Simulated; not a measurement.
## Unnamed-code run on a (110) slab of CuAu (cut from a parent of space group no. 123; 8 atoms in the cell): self-consistent single point

Method of the run: PBE (plane waves, PAW; the unnamed code).

Input as run:

Input for the unnamed code:
```yaml
crystal:
  lattice:
    - [3.640348, 0.000000, 0.000000]
    - [0.000000, 4.097616, 0.000000]
    - [0.000000, 0.000000, 20.047200]
  atoms:
    - { symbol: Cu, position: [0.500000, 0.250000, 0.349176] }
    - { symbol: Cu, position: [0.500000, 0.750000, 0.449724] }
    - { symbol: Cu, position: [0.500000, 0.250000, 0.550276] }
    - { symbol: Cu, position: [0.500000, 0.750000, 0.650824] }
    - { symbol: Au, position: [0.000000, 0.750000, 0.349176] }
    - { symbol: Au, position: [0.000000, 0.250000, 0.449724] }
    - { symbol: Au, position: [0.000000, 0.750000, 0.550276] }
    - { symbol: Au, position: [0.000000, 0.250000, 0.650824] }
kpoints:
  mp_grid:
    grid: [6, 5, 1]
hamiltonian:
  xc: pbe
  pseudopotentials:
    kind: paw
scf:
  occupations:
    method: cold
    width: 0.2 eV
output:
  forces: true
  eigenvalues: true
  stress: true
```

Log, with long lists cut:

```
WARN basis.ecutwfc = 420 eV, the default
WARN dft: RAYON_NUM_THREADS=1 ignored (pool sized by the plan → 1); use --threads N
Pseudopotentials: kind: paw
Pseudopotential: Cu, paw, valence charge 19
Pseudopotential: Au, paw, valence charge 19
Crystal: 8 atoms, lattice volume = 299.039 Å³
Basis set: ecut = 420 eV, 5811 PW (Γ), exchange–correlation on 50×60×270 points (8 copies of the dense FFT grid, shifted against one another)
Bands: 92, of which v1, the nominal top of the filled ones, is band 76 counted from 1 (75 counted from 0)
Symmetry: 8 space group operations
Space group: Pmma (ITA 51), of the structure as read, at distance tolerance 6.7e-5 Å
k-points: 12 of 30
Initial density: superposition of atomic densities (neutral atoms: chi_scale 0, normalization atom), corrected by the library's trained network
Initial wavefunctions: pseudopotential atomic-orbital guess
Eigensolver: davidson
Functional: x = pbe(κ = 0.804, μ = 0.2195149727645171), c = pbe(β = 0.06672455060314922)
SCF iter   1: F=—  HF=-79096.351401 eV  |F-HF|=—  |Δ(HF+E_count)|=         —  Δρ=2.83e-3  dr2=3.37e-2  ethr=1.77e-3  ⟨swp⟩=7.2  Hψ=4485  notcnv=0  defer=16
all-band conjugate gradients solve this SCF's bands
preconditioner: auto → LDOS
SCF iter   2: F=—  HF=-79096.368990 eV  |F-HF|=—  |Δ(HF+E_count)|=   1.76e-2  S|Δr|=    0.00e0  Δρ=4.42e-3  dr2=4.62e-2  ethr=2.21e-5  ⟨swp⟩=2.2  Hψ=2228  notcnv=0  defer=43
SCF iter   3: F=—  HF=-79096.365110 eV  |F-HF|=—  |Δ(HF+E_count)|=   3.88e-3  S|Δr|=    0.00e0  Δρ=3.09e-3  dr2=1.77e-2  ethr=2.21e-5  ⟨swp⟩=2.0  Hψ=1939  notcnv=0  defer=43
SCF iter   4: F=—  HF=-79096.361959 eV  |F-HF|=—  |Δ(HF+E_count)|=   3.15e-3  S|Δr|=    0.00e0  Δρ=5.65e-4  dr2=9.05e-4  ethr=1.16e-5  ⟨swp⟩=2.0  Hψ=1392  notcnv=0  defer=40
SCF iter   5: F=—  HF=-79096.361709 eV  |F-HF|=—  |Δ(HF+E_count)|=   2.50e-4  S|Δr|=    0.00e0  Δρ=1.68e-4  dr2=5.58e-5  ethr=5.96e-7  ⟨swp⟩=2.0  Hψ=1528  notcnv=0  defer=40
SCF iter   6: F=—  HF=-79096.361657 eV  |F-HF|=—  |Δ(HF+E_count)|=   5.21e-5  S|Δr|=    0.00e0  Δρ=6.89e-5  dr2=1.11e-5  ethr=3.67e-8  ⟨swp⟩=2.0  Hψ=1940  notcnv=0  defer=37
SCF iter   7: F=—  HF=-79096.361656 eV  |F-HF|=—  |Δ(HF+E_count)|=   5.51e-7  S|Δr|=    0.00e0  Δρ=4.01e-5  dr2=3.43e-6  ethr=7.29e-9  ⟨swp⟩=2.0  Hψ=1521  notcnv=0  defer=34
SCF iter   8: F=—  HF=-79096.361656 eV  |F-HF|=—  |Δ(HF+E_count)|=   5.46e-7  S|Δr|=    0.00e0  Δρ=1.46e-5  dr2=4.05e-7  ethr=2.26e-9  ⟨swp⟩=2.0  Hψ=1244  notcnv=0  defer=34
SCF iter   9: F=-79096.361656 eV  HF=-79096.361656 eV  |F-HF|=6.35e-8  |Δ(HF+E_count)|=   1.76e-7  S|Δr|=    0.00e0  Δρ=3.29e-6  dr2=2.55e-8  ethr=6.58e-11  ⟨swp⟩=15.3  Hψ=5832  notcnv=0
SCF 1 converged in 9 iterations: F = -79096.361656 eV  dr2 = 2.55e-8
SCF converged after 9 iterations
Stability not checked (fill_not_monotonic)
Free energy (F): -79096.361656 eV
Harris-Foulkes:  -79096.361656 eV  (|F-HF|=6.35e-8)
Internal energy: -79096.357752 eV  (E = F + TS)
E sigma→0 (E₀):  -79096.360355 eV
Entropy (-TS):   -0.003904 eV (-0.488 meV/atom)
Fermi energy:    4.401154 eV
Step filling:    the computed levels leave a gap of 0.1514 eV = 0.8 smearing widths
--- Per-component energies (eV) ---
  E_band       = -4375.114848
  E_kinetic    = 3612.570313
  E_local      = -196581.984125  (includes V_loc(G=0)·N_el)
  E_nonlocal   = 1880.540196
  E_hartree    = 95781.969243
  E_xc         = -1262.278369
  E_vxc        = -1552.110714  (∫ρ·V_xc dr)
  E_paw        = -45501.687540  (= ΣΔE_a)
  E_vpaw       = -3298.096371  (= ΣTr[D̂ρ^β])
  E_aug_tail   = 0.006848  (compensation charges beyond the density's cutoff)
  E_ewald      = 62974.505682
  E_smearing   = -0.003904  (= −TS)
  E_closure    = 0.000000  (closes the sum)
  Σ components = -79096.361656   (vs F -79096.361656, Δ=0.00e0)
--- Forces (eV/Å), atoms counted from 1 ---
  atom   1  Cu     0.00000000     0.00000000     0.30351227
  atom   2  Cu     0.00000000     0.00000000    -0.12951097
  atom   3  Cu     0.00000000     0.00000000     0.12951097
  atom   4  Cu     0.00000000     0.00000000    -0.30351227
  atom   5  Au     0.00000000     0.00000000    -0.03095955
  atom   6  Au     0.00000000     0.00000000    -0.10484472
  atom   7  Au     0.00000000     0.00000000     0.10484472
  atom   8  Au     0.00000000     0.00000000     0.03095955
  max |Σ_I F_I| component: 6.94e-18 eV/Å
--- Stress (GPa, compression-positive) ---
       -2.507043       0.000000       0.000000
        0.000000      -2.019237       0.000000
        0.000000       0.000000      -0.630017
  P = ⅓ Tr σ = -1.7188 GPa (-17.188 kbar)
  The stress holds the Pulay correction. Without it, at fixed plane waves, as pw.x and ABINIT print it: P = -1.7516 GPa
--- Band table (eV; the first three rows and the last of 12) ---
  k-point 0: bands = ["-107.7256", "-107.7248", "-107.3863", "-107.3863", "-101.1266", "-101.1223", "-100.6372", "-100.6372", "-65.1187", "-65.1175", "-65.1155", "-65.1115", "-65.1092", "-65.1054", "-64.8016", "-64.8016", "-64.7887", "-64.7887", [...]
  k-point 1: bands = ["-107.7255", "-107.7249", "-107.3863", "-107.3863", "-101.1262", "-101.1227", "-100.6372", "-100.6372", "-65.1185", "-65.1176", "-65.1153", "-65.1125", "-65.1081", "-65.1055", "-64.8016", "-64.8016", "-64.7887", "-64.7887", [...]
  k-point 2: bands = ["-107.7254", "-107.7251", "-107.3863", "-107.3863", "-101.1251", "-101.1238", "-100.6372", "-100.6372", "-65.1182", "-65.1179", "-65.1149", "-65.1139", "-65.1068", "-65.1059", "-64.8016", "-64.8016", "-64.7887", "-64.7887", [...]
  k-point 11: bands = ["-107.7254", "-107.7251", "-107.3863", "-107.3863", "-101.1250", "-101.1237", "-100.6371", "-100.6371", "-65.1188", "-65.1184", "-65.1149", "-65.1140", "-65.1068", "-65.1059", "-64.8017", "-64.8017", "-64.7892", "-64.7892", [...]
```

The run converged in 9 iterations.

The starting cell comes from a database of computed structures (which also holds hypothetical and non-ambient phases and stackings), without a prior relaxation at this level. The slab is cut from that crystal, and its faces are unrelaxed. Its lattice was rescaled in the plane by a random factor within 2.5 % of one. Spin-orbit coupling is off. Spin polarisation is off.
